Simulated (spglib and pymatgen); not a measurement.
# Cs2RbBiCl6: a form to analyse

```yaml
crystal:
  lattice:
    - [0.00000, 5.85696, 5.85696]
    - [5.85696, 0.00000, 5.85696]
    - [5.85696, 5.85696, 0.00000]
  atoms:
    - { symbol: Cs, position: [0.75000, 0.75000, 0.75000] }
    - { symbol: Cs, position: [0.25000, 0.25000, 0.25000] }
    - { symbol: Rb, position: [0.50000, 0.50000, 0.50000] }
    - { symbol: Bi, position: [0.00000, 0.00000, 0.00000] }
    - { symbol: Cl, position: [0.76770, 0.23230, 0.23230] }
    - { symbol: Cl, position: [0.23230, 0.76770, 0.76770] }
    - { symbol: Cl, position: [0.23230, 0.76770, 0.23230] }
    - { symbol: Cl, position: [0.76770, 0.23230, 0.76770] }
    - { symbol: Cl, position: [0.23230, 0.23230, 0.76770] }
    - { symbol: Cl, position: [0.76770, 0.76770, 0.23230] }
```

Task: Convert this structure to an XYZ file.

Result: 
```xyz
10
Lattice="0.0000 5.8570 5.8570 5.8570 0.0000 5.8570 5.8570 5.8570 0.0000" Properties=species:S:1:pos:R:3 pbc="T T T"
Cs     8.7854     8.7854     8.7854
Cs     2.9285     2.9285     2.9285
Rb     5.8570     5.8570     5.8570
Bi     0.0000     0.0000     0.0000
Cl     2.7211     5.8570     5.8570
Cl     8.9928     5.8570     5.8570
Cl     5.8570     2.7211     5.8570
Cl     5.8570     8.9928     5.8570
Cl     5.8570     5.8570     2.7211
Cl     5.8570     5.8570     8.9928
```

Coordinates from mp-1112129 of the Materials Project (computed, not measured). (spglib and pymatgen; tolerance 0.01 Å.)
